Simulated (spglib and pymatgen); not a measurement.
```
Na2La2Ti3O10
1.0
   -1.93568     1.93568    14.43921
    1.93568    -1.93568    14.43921
    1.93568     1.93568   -14.43921
Na La Ti O
2 2 3 10
Direct
  0.71180   0.71180   0.00000
  0.28820   0.28820   0.00000
  0.57530   0.57530   0.00000
  0.42470   0.42470   0.00000
  0.85220   0.85220   0.00000
  0.14780   0.14780   0.00000
  0.00000   0.00000   0.00000
  0.36680   0.86680   0.50000
  0.63320   0.13320   0.50000
  0.86680   0.36680   0.50000
  0.13320   0.63320   0.50000
  0.79140   0.79140   0.00000
  0.20860   0.20860   0.00000
  0.50000   0.00000   0.50000
  0.00000   0.50000   0.50000
  0.06730   0.06730   0.00000
  0.93270   0.93270   0.00000
```

Give the reciprocal lattice vectors (with 2π) and the volume of the Brillouin zone.

rows in 1/Å:
```
0.0000  1.6230  0.2176
1.6230  0.0000  0.2176
1.6230  1.6230  0.0000
```

Zone volume 1.146 Å⁻³.

Reduce the Γ-centred 12×12×12 Monkhorst–Pack mesh by symmetry and time reversal: how many points are left?

163 of 1728.

Structure: Materials Project mp-6144, relaxed with DFT. (spglib and pymatgen; tolerance 0.01 Å.)
